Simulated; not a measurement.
Worked example: self-consistent single point of FePt (P4mm, 2 atoms in the cell) in the unnamed code.

Level of theory: PBE (plane waves, PAW; the unnamed code).

The change in words: lattice scaled by 0.98; basis.ecutrho_ratio: default → 3. Reference geometry:
```
CELL_PARAMETERS angstrom
      2.73360     0.00000     0.00000
      0.00000     2.73360     0.00000
      0.00000     0.00000     3.72855
ATOMIC_POSITIONS crystal
  Fe 0.00000 0.00000 0.01341
  Pt 0.50000 0.50000 0.50000
```
Moments meant for the start (each program seeds them in its own way; μB, in the order of the atoms Fe Pt): 3.0 0.0.

Reference input (self-consistent single point, DFT, PBE, plane waves, default PAW files): basis.ecutwfc = 420 eV; kpoints.mp_grid.grid = 10 10 8; hamiltonian.xc = pbe; hamiltonian.pseudopotentials = {kind: paw} (the program's default PAW files); magnetization.spin_polarized = true; scf.occupations.method = gaussian; scf.occupations.width = 0.1 eV. This run's input differs from it in these lines:

Input for the unnamed code:
```diff
@@ -2,5 +2,5 @@
   lattice:
-    - [2.73360000, 0.00000000, 0.00000000]
-    - [0.00000000, 2.73360000, 0.00000000]
-    - [0.00000000, 0.00000000, 3.72855000]
+    - [2.67892800, 0.00000000, 0.00000000]
+    - [0.00000000, 2.67892800, 0.00000000]
+    - [0.00000000, 0.00000000, 3.65397900]
   atoms:
@@ -10,2 +10,3 @@
   ecutwfc: 420.0 eV
+  ecutrho_ratio: 3
 kpoints:
```

Output (repeated stretches shortened):

```
SCF iter   1: F=—  HF=-17003.919877 eV  |F-HF|=—  |Δ(HF+E_count)|=         —  Δρ=7.10e-2 (↑4.52e-2 ↓7.10e-2)  dr2=4.55e0  dr2_m=7.19e-2  M=2.794 μB ∫|m|=2.860 μB  β_m=0.30  ethr=3.10e-3  ⟨swp⟩=4.6  Hψ=17857  notcnv=0
Mixer restart at iter 1: flushing history
all-band conjugate gradients solve this SCF's bands
preconditioner: auto → none
   [... lines left out ...]
SCF iter  11: F=—  HF=-17003.862255 eV  |F-HF|=—  |Δ(HF+E_count)|=   8.53e-8  Δρ=1.66e-5 (↑5.99e-6 ↓1.66e-5)  dr2=8.07e-8  dr2_m=1.99e-8  M=3.240 μB ∫|m|=3.384 μB  β_m=0.85  ethr=2.15e-9  ⟨swp⟩=1.7  Hψ=5589  notcnv=0  defer=271
SCF iter  12: F=-17003.862255 eV  HF=-17003.862255 eV  |F-HF|=2.06e-8  |Δ(HF+E_count)|=   1.57e-8  Δρ=4.65e-6 (↑3.15e-6 ↓4.65e-6)  dr2=2.37e-8  dr2_m=1.37e-9  M=3.240 μB ∫|m|=3.384 μB  ethr=2.37e-10  ⟨swp⟩=5.4  Hψ=18860  notcnv=0
SCF 1 converged in 12 iterations: F = -17003.862255 eV  dr2 = 2.37e-8
Magnetization: 3.2403 μB (18.6202 up, 15.3798 down)
Absolute magnetization: 3.3850 μB (∫|ρ↑−ρ↓|, with the PAW one-centre terms)
Spin contamination: 0.0739 ħ² per cell (⟨S²⟩ above its minimum at these occupations)
Per-site moments (μB) at R_I (Å): [(2.8789879224716386, 1.071672680301394), (0.4055086068321886, 1.071672680301394)]
Free energy (F): -17003.862255 eV
Internal energy: -17003.855518 eV  (E = F + TS)
E sigma→0 (E₀):  -17003.858886 eV
Entropy (-TS):   -0.006736 eV (-3.368 meV/atom)
Fermi energy:    21.902167 eV
--- Forces (eV/Å), atoms counted from 1 ---
  atom   1  Fe    -0.00000000     0.00000000    -0.55765711
  atom   2  Pt     0.00000000     0.00000000     0.55780354
--- Stress (GPa, compression-positive) ---
   [... lines left out ...]
        0.000000      -0.000000      17.326798
  P = ⅓ Tr σ = 16.7524 GPa (167.524 kbar)
  The stress holds the Pulay correction, which leaves out the density cutoff's part. Without it, at fixed plane waves, as pw.x and ABINIT print it …
settings of this run that can trade accuracy for cost: basis.ecutrho_ratio < 4. Do not mix this run's numbers with those of runs without the same settings …
```

The run converged in 12 iterations. Against the reference run the free energy rises by 46.0 meV/atom, the pressure goes from 2.07 to 16.75 GPa, the largest force goes from 0.439 to 0.558 eV/Å and the size of the net moment goes from 1.68 to 1.62 μB/atom. The full log also holds: “WARN basis.ecutrho_ratio = 3 (ecutrho = 1260 eV) is below the records' recommended cutoff”.

The starting cell has typed, rounded lattice constants, without a prior relaxation at this level. Its lattice was rescaled by up to half a per cent. One atom was moved a little off its site on purpose. For this run, on top of that: lattice scaled by 0.98. The magnetic order is the one reached from the typed start; others were not searched systematically. The unnamed code's pressure includes its estimate of the finite-basis (Pulay) stress. The cutoff lies below the one recommended for these files.
